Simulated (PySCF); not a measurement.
H4O4Zr, multiplicity 1. Atoms are numbered in the order given.

```xyz
9

Zr     0.0000     0.0000     0.0000
O      1.1125     1.1125    -1.1125
H      1.6634     1.6634    -1.6634
O     -1.1125     1.1125     1.1125
H     -1.6634     1.6634     1.6634
O     -1.1125    -1.1125    -1.1125
H     -1.6634    -1.6634    -1.6634
O      1.1125    -1.1125     1.1125
H      1.6634    -1.6634     1.6634
```
Charge 0, spin multiplicity 1.

Coordinates come from a PBE0-D3(BJ)/def2-SVP optimisation. The multiplicity is an assumed one; no other spin state was optimised. The isomer is the one that the SMILES or the coordinates give; other isomers of the formula were not compared. The def2 effective core potentials stand for the cores of Zr; spin–orbit coupling is left out. One conformer was computed; it need not be the lowest.

Computed with PBE0-D3(BJ)/def2-SVP (PySCF).

Frequencies are harmonic and unscaled.

Modes within 1.5 cm⁻¹ of each other (mostly degenerate sets) share a row, with their intensities summed.

Task: Give all harmonic wavenumbers and intensities. (The exact figures need the calculation; the answer reports its results.)

Result: 
```json
[
 {"mode": "1–3", "ν (cm⁻¹)": "173", "IR (km/mol)": "107.2", "moving atoms (share of kinetic energy)": "O 44 %, H 40 %, Zr 16 %"},
 {"mode": "4–5", "ν (cm⁻¹)": "175", "IR (km/mol)": "0.0", "moving atoms (share of kinetic energy)": "O 89 %, H 11 %"},
 {"mode": "6–8", "ν (cm⁻¹)": "177", "IR (km/mol)": "0.0", "moving atoms (share of kinetic energy)": "H 88 %, O 12 %"},
 {"mode": "9–10", "ν (cm⁻¹)": "258", "IR (km/mol)": "0.0", "moving atoms (share of kinetic energy)": "H 89 %, O 11 %"},
 {"mode": "11–13", "ν (cm⁻¹)": "290", "IR (km/mol)": "1317.8", "moving atoms (share of kinetic energy)": "H 59 %, O 37 %"},
 {"mode": "14–16", "ν (cm⁻¹)": "720", "IR (km/mol)": "726.5", "moving atoms (share of kinetic energy)": "O 73 %, Zr 23 %"},
 {"mode": "17", "ν (cm⁻¹)": "722", "IR (km/mol)": "0.0", "moving atoms (share of kinetic energy)": "O 94 %"},
 {"mode": "18–20", "ν (cm⁻¹)": "4047", "IR (km/mol)": "1020.8", "moving atoms (share of kinetic energy)": "H 94 %"},
 {"mode": "21", "ν (cm⁻¹)": "4053", "IR (km/mol)": "0.0", "moving atoms (share of kinetic energy)": "H 94 %"}
]
```
